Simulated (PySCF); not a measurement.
Gas-phase reaction: 3 I2 + 2 BH3 = 2 BI3 + 6 H

Energies from PySCF, thermal terms from the rigid-rotor harmonic-oscillator model, ideal gas at 1 bar. † marks an energy on the PBE0/def2-TZVP geometry and frequencies. CCSD(T) freezes the core. Open shells (unrestricted): H (multiplicity 2); the rest are closed-shell singlets. B3LYP is the form with VWN-RPA correlation. I: scalar-relativistic def2 core potential, no spin-orbit coupling. CCSD(T) isn't extrapolated to the basis-set limit; its ΔH°(298 K) is 836.8 kJ in def2-SVP and 895.8 kJ in def2-TZVPP. The harmonic model lacks anharmonicity and excited electronic states, which grow with temperature; levels with a mode under 35 cm⁻¹ are left out. Soft modes under 120 cm⁻¹ make the harmonic entropy rough for BI3.

ΔH° and ΔS° at 298 K: B3LYP/def2-TZVP† 1028 kJ, 230 J/K; BLYP/def2-TZVP† 1015 kJ, 230 J/K; CCSD(T)/def2-SVP† 837 kJ, 230 J/K; HF/def2-TZVP† 773 kJ, 230 J/K; M06-2X/def2-TZVP† 952 kJ, 230 J/K.

Question: With the heat capacities included, give log10 K (1 bar) at 600, 1000, 1400, 1600, 2500 K from B3LYP/def2-TZVP†, BLYP/def2-TZVP†, CCSD(T)/def2-SVP†, HF/def2-TZVP†, M06-2X/def2-TZVP†.

Answer: 
```csv
T (K),B3LYP/def2-TZVP†,BLYP/def2-TZVP†,CCSD(T)/def2-SVP†,HF/def2-TZVP†,M06-2X/def2-TZVP†
600,-76.6,-75.5,-60.0,-54.5,-70.0
1000,-39.6,-38.9,-29.6,-26.3,-35.6
1400,-23.4,-22.9,-16.2,-13.9,-20.5
1600,-18.2,-17.8,-12.0,-9.9,-15.8
2500,-5.2,-4.9,-1.2,0.2,-3.6
```
